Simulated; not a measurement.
A self-consistent single point of ZnS (P3m1, 4 atoms in the cell) with the unnamed code.

Method of the run: PBEsol, default PAW files made with PBE (plane waves; the unnamed code).

The change in words: lattice scaled by 0.98; basis.ecutwfc: 420 eV → 840 eV. Reference geometry:
```yaml
crystal:
  lattice:
    - [1.90045, -3.29168, 0.00000]
    - [1.90045, 3.29168, 0.00000]
    - [0.00000, 0.00000, 6.22870]
  atoms:
    - { symbol: Zn, position: [0.66667, 0.33333, 0.50803] }
    - { symbol: Zn, position: [0.33333, 0.66667, 0.00000] }
    - { symbol: S, position: [0.66667, 0.33333, 0.87500] }
    - { symbol: S, position: [0.33333, 0.66667, 0.37500] }
```

Reference input (self-consistent single point, DFT, PBEsol, plane waves, default PAW files made with PBE): basis.ecutwfc = 420 eV; kpoints.mp_grid.grid = 8 8 4; hamiltonian.xc = pbesol; hamiltonian.pseudopotentials = {kind: paw} (the program's default PAW files); scf.occupations.method = fermi_dirac; scf.occupations.width = 0.02 eV. This run's input differs from it in these lines:

Input for the unnamed code:
```diff
@@ -2,5 +2,5 @@
   lattice:
-    - [1.90045000, -3.29167600, 0.00000000]
-    - [1.90045000, 3.29167600, 0.00000000]
-    - [0.00000000, 0.00000000, 6.22870000]
+    - [1.86244100, -3.22584200, 0.00000000]
+    - [1.86244100, 3.22584200, 0.00000000]
+    - [0.00000000, 0.00000000, 6.10412600]
   atoms:
@@ -11,3 +11,3 @@
 basis:
-  ecutwfc: 420.0 eV
+  ecutwfc: 840.0 eV
 kpoints:
```

Output (repeated stretches shortened):

```
SCF iter   1: F=—  HF=-8334.830791 eV  |F-HF|=—  |Δ(HF+E_count)|=         —  Δρ=5.47e-3  dr2=2.38e-2  ethr=1.77e-3  ⟨swp⟩=6.9  Hψ=4108  notcnv=0
all-band conjugate gradients solve this SCF's bands
preconditioner: auto → Resta (q_TF=auto, 2.423 Å⁻¹)
SCF iter   2: F=—  HF=-8334.824030 eV  |F-HF|=—  |Δ(HF+E_count)|=   6.76e-3  Δρ=2.05e-3  dr2=5.23e-3  ethr=6.62e-5  ⟨swp⟩=2.1  Hψ=1750  notcnv=0
   [... lines left out ...]
SCF iter   5: F=—  HF=-8334.822561 eV  |F-HF|=—  |Δ(HF+E_count)|=   4.00e-5  Δρ=7.28e-5  dr2=5.56e-6  ethr=2.83e-7  ⟨swp⟩=2.5  Hψ=1425  notcnv=0
SCF iter   6: F=—  HF=-8334.822589 eV  |F-HF|=—  |Δ(HF+E_count)|=   2.78e-5  Δρ=6.30e-5  dr2=1.85e-6  ethr=1.54e-8  ⟨swp⟩=2.0  Hψ=1400  notcnv=0
SCF iter   7: F=—  HF=-8334.822589 eV  |F-HF|=—  |Δ(HF+E_count)|=   3.33e-7  Δρ=2.94e-5  dr2=4.51e-7  ethr=5.15e-9  ⟨swp⟩=2.0  Hψ=1330  notcnv=0
SCF iter   8: F=-8334.822589 eV  HF=-8334.822589 eV  |F-HF|=5.41e-8  |Δ(HF+E_count)|=   5.97e-8  Δρ=6.43e-6  dr2=3.05e-8  ethr=2.78e-10  ⟨swp⟩=3.7  Hψ=3535  notcnv=0
SCF 1 converged in 8 iterations: F = -8334.822589 eV  dr2 = 3.05e-8
Free energy (F): -8334.822589 eV
Internal energy: -8334.822589 eV  (E = F + TS)
E sigma→0 (E₀):  -8334.822589 eV
Fermi energy:    7.891747 eV
--- Forces (eV/Å), atoms counted from 1 ---
  atom   1  Zn    -0.00000000     0.00000000    -0.44745757
  atom   2  Zn     0.00000000    -0.00000000     0.12590352
  atom   3  S      0.00000000     0.00000000     0.25599380
  atom   4  S      0.00000000    -0.00000000     0.06557341
--- Stress (GPa, compression-positive) ---
        3.598119       0.000000       0.000000
        0.000000       3.598119       0.000000
        0.000000       0.000000       5.249531
  P = ⅓ Tr σ = 4.1486 GPa (41.486 kbar)
  The stress holds the Pulay correction. Without it, at fixed plane waves, as pw.x and ABINIT print it: P = 4.1477 GPa
```

The run converged in 8 iterations. Against the reference run the free energy goes up by 8.8 meV/atom, the pressure goes from -0.99 to 4.15 GPa, the largest force goes from 0.395 to 0.447 eV/Å and the gap on the mesh goes from 2.077 to 2.353 eV.

The starting cell has typed, rounded lattice constants, without a prior relaxation at this level. Its lattice was rescaled by up to half a per cent. One atom was moved a little off its site on purpose. For this run, on top of that: lattice scaled by 0.98. The unnamed code's pressure includes its estimate of the finite-basis (Pulay) stress.
